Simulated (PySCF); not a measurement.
C2H3BO3, SMILES O=C1COB1O.

Coordinates come from a PBE0-D3(BJ)/def2-SVP optimisation. This is a generated structure with no PubChem entry under its InChIKey; it may be hypothetical. Other conformers were not sampled.

The numbers are results of CAM-B3LYP/def2-TZVP run with PySCF, not measurements.

Symmetry labels are those of the subgroup Cs that the program uses (full group Cs).

**Question.** List the valence orbital energies around the gap with their symmetry. (The exact figures need the calculation; the answer reports its results.)

**Answer.** 
```tsv
orbital	symmetry	energy (eV)
HOMO−7	A'	-15.16
HOMO−6	A'	-14.08
HOMO−5	A'	-13.31
HOMO−4	A"	-12.87
HOMO−3	A"	-12.68
HOMO−2	A'	-11.71
HOMO−1	A"	-10.69
HOMO	A'	-8.67
LUMO	A"	-0.75
LUMO+1	A'	1.19
LUMO+2	A'	2.10
LUMO+3	A"	2.67
```
